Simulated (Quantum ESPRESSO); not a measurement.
K₂LiBiCl₆, space group Fm-3m (No. 225):

```xyz
10
Lattice="0.0000 5.2749 5.2749 5.2749 0.0000 5.2749 5.2749 5.2749 0.0000" Properties=species:S:1:pos:R:3 pbc="T T T"
K      7.9123     7.9123     7.9123
K      2.6375     2.6375     2.6375
Li     5.2749     5.2749     5.2749
Bi     0.0000     0.0000     0.0000
Cl     2.7062     5.2749     5.2749
Cl     7.8436     5.2749     5.2749
Cl     5.2749     2.7062     5.2749
Cl     5.2749     7.8436     5.2749
Cl     5.2749     5.2749     2.7062
Cl     5.2749     5.2749     7.8436
```
The cell comes from the Materials Project (a computed structure). It is K2LiBiCl6 in Fm-3m; whether this form has been observed was not checked. Stability against distortions was not tested.

| site | Wyckoff letter | site symmetry |
|---|---|---|
| K | c | -43m |
| Li | b | m-3m |
| Bi | a | m-3m |
| Cl | e | 4mm |

Cores are frozen. Against all-electron runs on small test molecules, this scheme's |Vzz| missed by −3 to −9 % on Cl.

Q: Where does symmetry force the field gradient to vanish or to be axial, and what does a PBE PAW density (pw.x of a modified build of Quantum ESPRESSO, JTH datasets) with the all-electron reconstruction of Petrilli and co-workers give?

A: 
| site | by symmetry | Vzz (a.u.) | η_Q |
|---|---|---|---|
| K | vanishes (cubic site) | 0 | – |
| Li | vanishes (cubic site) | 0 | – |
| Bi | vanishes (cubic site) | 0 | – |
| Cl | axial, η = 0 (an axis of order 3 or more) | 1.009 | 0.00 |
